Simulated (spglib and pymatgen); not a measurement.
**In₂O₃: one structure**

In2O3: orthorhombic, a = 5.5275 Å, b = 5.7045 Å, c = 15.9700 Å, α = 90.00°, β = 90.00°, γ = 90.00°.

Task: Compute d for (312) and (3 0 -2) and their interplanar angle.

Result: d(312) = 1.713 Å, d(3 0 -2) = 1.795 Å, angle between normals 31.0°; both lie in the zone [-2 12 -3].

Task: Compute d for (2 -2 1) and (-1 3 2) and their interplanar angle.

Result: d(2 -2 1) = 1.970 Å, d(-1 3 2) = 1.754 Å, angle between normals 146.7°; both lie in the zone [-7 -5 4].

Task: Compute d for (2 -2 1) and (3 -1 -1) and their interplanar angle.

Result: d(2 -2 1) = 1.970 Å, d(3 -1 -1) = 1.743 Å, angle between normals 29.3°; both lie in the zone [354].

Structure: Materials Project mp-1194571, relaxed with DFT. (spglib and pymatgen; tolerance 0.01 Å.)
